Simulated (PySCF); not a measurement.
Gas-phase reaction: 2 Si(NH₂)₄ + H₂ ⇌ 2 SiN + 6 NH₃

Energies from PySCF (xtb for GFN2), thermal terms from the rigid-rotor harmonic-oscillator model, ideal gas at 1 bar. † marks an energy on the PBE0/def2-TZVP geometry and frequencies; other levels use their own. Open shells (unrestricted): SiN (multiplicity 2); the rest are closed-shell singlets. GFN2 has no spin-polarisation term. B3LYP is the form with VWN-RPA correlation. Si(NH₂)₄: computed as isolated molecules; such fragments, hydroxides, amides, oligomers or adducts are transient or little studied in the gas. The harmonic model lacks anharmonicity and excited electronic states, which grow with temperature; levels with a mode under 35 cm⁻¹ are left out. Internal rotation in Si(NH₂)₄ is treated as a harmonic vibration of one conformer, which makes the entropy rough.

```json
[
 {"level": "B3LYP/def2-TZVP†", "ΔE electronic, kJ": "1362", "ΔH°(298 K), kJ": "1352", "ΔS°(298 K), J/K": "785", "ΔG°(1800 K), kJ": "74"},
 {"level": "BLYP/def2-TZVP†", "ΔE electronic, kJ": "1240", "ΔH°(298 K), kJ": "1230", "ΔS°(298 K), J/K": "785", "ΔG°(1800 K), kJ": "-48"},
 {"level": "GFN2-xTB", "ΔE electronic, kJ": "1165", "ΔH°(298 K), kJ": "1166", "ΔS°(298 K), J/K": "747", "ΔG°(1800 K), kJ": "-35"},
 {"level": "M06-2X/def2-TZVP†", "ΔE electronic, kJ": "1532", "ΔH°(298 K), kJ": "1523", "ΔS°(298 K), J/K": "785", "ΔG°(1800 K), kJ": "244"},
 {"level": "PBE/def2-TZVP†", "ΔE electronic, kJ": "1356", "ΔH°(298 K), kJ": "1347", "ΔS°(298 K), J/K": "785", "ΔG°(1800 K), kJ": "69"},
 {"level": "PBE0/def2-SVP†", "ΔE electronic, kJ": "1458", "ΔH°(298 K), kJ": "1448", "ΔS°(298 K), J/K": "785", "ΔG°(1800 K), kJ": "170"},
 {"level": "r2SCAN/def2-TZVP†", "ΔE electronic, kJ": "1468", "ΔH°(298 K), kJ": "1459", "ΔS°(298 K), J/K": "785", "ΔG°(1800 K), kJ": "180"},
 {"level": "LDA/def2-TZVP†", "ΔE electronic, kJ": "1611", "ΔH°(298 K), kJ": "1601", "ΔS°(298 K), J/K": "785", "ΔG°(1800 K), kJ": "323"},
 {"level": "ωB97M-V/def2-TZVP†", "ΔE electronic, kJ": "1490", "ΔH°(298 K), kJ": "1481", "ΔS°(298 K), J/K": "785", "ΔG°(1800 K), kJ": "203"},
 {"level": "ωB97X-V/def2-TZVP†", "ΔE electronic, kJ": "1521", "ΔH°(298 K), kJ": "1512", "ΔS°(298 K), J/K": "785", "ΔG°(1800 K), kJ": "233"}
]
```
ΔH° is lowest at GFN2-xTB and highest at LDA/def2-TZVP†. No reference value is set beside these.
